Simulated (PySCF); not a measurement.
Input file for PySCF: U-B3LYP/6-31G* on CHF3 (SMILES FC(F)F), a point of a bond scan (R = 2.010 Å).

```python
from pyscf import gto, scf, dft, mp
from pyscf.data.elements import chemcore

mol = gto.M(
    atom='''
    F     1.66756957   -0.89172029   -0.32294416
    C     0.00642121    0.02741019    0.33826931
    F    -1.05857462   -0.68586080   -0.05315646
    F    -0.06256475    1.24010295   -0.22812539
    H     0.02704591    0.11545069    1.42477780
    ''',
    basis='6-31g*',
    cart=True,
    charge=0, spin=0, verbose=3, max_memory=1800)
mf = dft.UKS(mol, xc='b3lyp')
mf.conv_tol = 1e-8
mf.max_cycle = 100
mf.init_guess_breaksym = True
mf.kernel()
if not mf.converged:
    mf = mf.newton().run(mf.mo_coeff, mf.mo_occ)
for _ in range(4):
    mo, _, stable, _ = mf.stability(return_status=True)
    if stable:
        break
    mf.kernel(mf.make_rdm1(mo, mf.mo_occ))
```

Program output:

```
converged SCF energy = -338.11792209863  <S^2> = 3.7836786e-07  2S+1 = 1.0000008
<class 'pyscf.dft.uks.UKS'> wavefunction is stable in the internal stability analysis
```

The run converged.

Cost: around 9 core-seconds (rough).
